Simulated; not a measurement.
A self-consistent single point of MnSi (R3, 8 atoms in the cell) with the unnamed code.

Method: PBE (plane waves, PAW; the unnamed code).

```
MnSi
1.0
    4.54632     0.00000     0.00000
    0.00000     4.54632     0.00000
    0.00000     0.00000     4.54632
Mn Si
4 4
Direct
  0.86300   0.63700   0.36300
  0.36300   0.86300   0.63700
  0.14335   0.14335   0.14335
  0.63700   0.36300   0.86300
  0.15500   0.34500   0.65500
  0.65500   0.15500   0.34500
  0.84500   0.84500   0.84500
  0.34500   0.65500   0.15500
```
Moments meant for the start (each program seeds them in its own way; μB, in the order of the atoms Mn Mn Mn Mn Si Si Si Si): 1.0 1.0 1.0 1.0 0.0 0.0 0.0 0.0.

Reference input (self-consistent single point, DFT, PBE, plane waves, default PAW files): basis.ecutwfc = 420 eV; kpoints.mp_grid.grid = 5 5 5; hamiltonian.xc = pbe; hamiltonian.pseudopotentials = {kind: paw} (the program's default PAW files); magnetization.spin_polarized = true; scf.occupations.method = gaussian; scf.occupations.width = 0.1 eV. This run's input differs from it in these lines:

```diff
@@ -28,3 +28,3 @@
     method: gaussian
-    width: 0.1
+    width: 0.3
 output:
```

The program printed (abridged):

```
SCF iter   1: F=—  HF=-18140.160977 eV  |F-HF|=—  |Δ(HF+E_count)|=         —  Δρ=6.10e-2 (↑6.10e-2 ↓3.23e-2)  dr2=5.43e0  dr2_m=3.31e-1  M=2.645 μB ∫|m|=3.003 μB  β_m=0.30  ethr=3.10e-3  ⟨swp⟩=5.9  Hψ=7949  notcnv=0
Mixer restart at iter 1: flushing history
all-band conjugate gradients solve this SCF's bands
preconditioner: auto → Kerker (q_TF=auto, 2.633 Å⁻¹)
spin=Collinear: Kerker preconditioning applied to the charge; magnetization (m = ρ↑ − ρ↓) channel mixes plain (no charge-response kernel on spin).
   [... lines left out ...]
SCF iter  13: F=—  HF=-18142.358708 eV  |F-HF|=—  |Δ(HF+E_count)|=   1.64e-9  Δρ=4.22e-6 (↑4.22e-6 ↓2.10e-6)  dr2=3.62e-8  dr2_m=1.07e-9  M=3.861 μB ∫|m|=4.516 μB  β_m=0.97  ethr=1.75e-11  ⟨swp⟩=2.3  Hψ=3128  notcnv=0  defer=56
SCF iter  14: F=-18142.358708 eV  HF=-18142.358708 eV  |F-HF|=3.37e-8  |Δ(HF+E_count)|=  4.55e-10  Δρ=2.80e-6 (↑2.50e-6 ↓2.80e-6)  dr2=3.44e-8  dr2_m=4.91e-11  M=3.860 μB ∫|m|=4.516 μB  ethr=1.75e-11  ⟨swp⟩=7.7  Hψ=7775  notcnv=0
SCF 1 converged in 14 iterations: F = -18142.358708 eV  dr2 = 3.44e-8
Magnetization: 3.8605 μB (39.9302 up, 36.0698 down)
Absolute magnetization: 4.5159 μB (∫|ρ↑−ρ↓|, with the PAW one-centre terms)
Spin contamination: 0.0738 ħ² per cell (⟨S²⟩ above its minimum at these occupations)
Per-site moments (μB) at R_I (Å): [(0.9714736873819165, 0.948478773152081), (0.9714736873819161, 0.948478773152081), (1.0314268831614564, 0.9691048352421099), (0.9714736873819159, 0.948478773152081), (-0.042425524793962145, 0.948478773152081), [...]
Free energy (F): -18142.358708 eV
Internal energy: -18142.106638 eV  (E = F + TS)
E sigma→0 (E₀):  -18142.232673 eV
Entropy (-TS):   -0.252070 eV (-31.509 meV/atom)
Fermi energy:    15.755346 eV
--- Forces (eV/Å), atoms counted from 1 ---
  atom   1  Mn     0.10918821    -0.02922626     0.08668602
   [... lines left out ...]
  atom   8  Si     0.01107381     0.10730880     0.01823624
--- Stress (GPa, compression-positive) ---
       -4.105726      -0.079288      -0.079289
       -0.079289      -4.105726      -0.079288
       -0.079288      -0.079289      -4.105726
  P = ⅓ Tr σ = -4.1057 GPa (-41.057 kbar)
  The stress holds the Pulay correction. Without it, at fixed plane waves, as pw.x and ABINIT print it: P = -4.1514 GPa
```

The run converged in 14 iterations. Against the reference run the free energy goes down by 11.9 meV/atom, the pressure goes from -4.26 to -4.11 GPa, the largest force goes from 0.814 to 0.798 eV/Å and the size of the net moment moves little (0.49 to 0.48 μB/atom).

The starting cell has typed, rounded lattice constants, without a prior relaxation at this level. Its lattice was rescaled by up to half a per cent. One atom was moved a little off its site on purpose. The magnetic order is the one reached from the typed start; others were not searched systematically. With a pressure of about -4 GPa the cell is away from its equilibrium volume at this level. The unnamed code's pressure includes its estimate of the finite-basis (Pulay) stress.

Cost on one core of a shared machine: roughly 30 s.

Keys are those of the unnamed code.
